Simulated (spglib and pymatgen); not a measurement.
Space group P-1 (No. 2); a = 6.4271 Å, b = 6.5156 Å, c = 8.5920 Å, α = 92.39°, β = 97.86°, γ = 110.41°

```csv
atom,site,symmetry,x,y,z
Ca,2i,1,0.9884,0.1230,0.2560
H,2i,1,0.1886,0.3261,0.9230
H,2i,1,0.6516,0.7934,0.0100
H,2i,1,0.4415,0.0778,0.3229
H,2i,1,0.2982,0.8995,0.1807
H,2i,1,0.4068,0.5462,0.3412
H,2i,1,0.2980,0.5375,0.1651
H,2i,1,0.2430,0.5981,0.5960
H,2i,1,0.2314,0.7770,0.4785
Cl,2i,1,0.7042,0.2906,0.0453
Cl,2i,1,0.2287,0.2576,0.5791
O,2i,1,0.1869,0.1817,0.9542
O,2i,1,0.7133,0.0228,0.7216
O,2i,1,0.2695,0.4706,0.2651
O,2i,1,0.7395,0.2447,0.4089
```

Question: List the strongest reflections for Cu Kα radiation (λ = 1.54184 Å).

Answer: Simulated powder pattern, Cu Kα, λ = 1.54184 Å (kinematic, ideal powder, no thermal factors, no anomalous dispersion; the 30 strongest lines at most, above 1 %, up to 2θ = 90°):

```
2θ (°)  d (Å)  I/Imax (%)             hkl
------  -----  ----------  --------------
14.57   6.078          32           (010)
14.90   5.945          48           (100)
16.71   5.304          33        (1 -1 0)
18.77   4.728          23           (011)
19.20   4.623          64        (-1 1 1)
25.02   3.558          43        (1 1 -1)
26.79   3.328          31           (012)
27.76   3.213          22           (102)
28.31   3.153          56        (2 -1 0)
29.39   3.039          33           (020)
29.89   2.989          42        (-1 2 1)
30.07   2.972          69           (200)
31.46   2.844          28        (2 -1 1)
31.68   2.824          20           (003)
32.84   2.727         100        (-1 0 3)
33.93   2.642          22        (-2 0 2)
34.63   2.590          79        (0 -2 2)
34.81   2.577          27        (1 -2 2)
34.83   2.576          36        (-2 2 1)
36.95   2.433          19        (1 -1 3)
37.40   2.405          58           (103)
37.77   2.382          37  (1 2 -1)+(120)
38.07   2.364          25           (022)
39.76   2.267          29           (202)
40.60   2.222          27        (2 1 -2)
40.76   2.214          59           (121)
41.23   2.189          30        (2 -2 2)
42.95   2.106          37        (-1 2 3)
44.98   2.015          44        (-3 2 1)
51.92   1.761          23        (-3 0 3)
```

Coordinates from mp-721047 of the Materials Project (computed, not measured). (spglib and pymatgen; tolerance 0.01 Å.)
